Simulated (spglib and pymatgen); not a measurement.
Space group Fm-3c (No. 226); a = b = c = 13.960 Å, α = β = γ = 90.00°

```json
[
 {"atom": "Cs", "site": "8a", "symmetry": "432", "x": "0.2500", "y": "0.2500", "z": "0.2500"},
 {"atom": "Cd", "site": "8b", "symmetry": "m-3.", "x": "0.0000", "y": "0.0000", "z": "0.0000"},
 {"atom": "Cd", "site": "96i", "symmetry": "m..", "x": "0.0000", "y": "0.1797", "z": "0.1209"}
]
```

### Question
Do the factor-group analysis of the Γ-point phonons.

### Answer
Point group m-3m, 28 atoms in the primitive cell, 84 modes. Γ = 2A1g + 2A2g + 4Eg + 5T1g + 4T2g + A1u + A2u + 2Eu + 7T1u + 6T2u. Acoustic: T1u. IR active: 6T1u. Raman active: 2A1g + 4Eg + 4T2g. Silent: 2A2g + 5T1g + A1u + A2u + 2Eu + 6T2u. (Labels as in phonopy's character tables, standard setting.)

The structure is the DFT-relaxed one (GGA, GGA+U or r2SCAN) of Materials Project entry mp-1713. By spglib and pymatgen, symprec 0.01 Å.
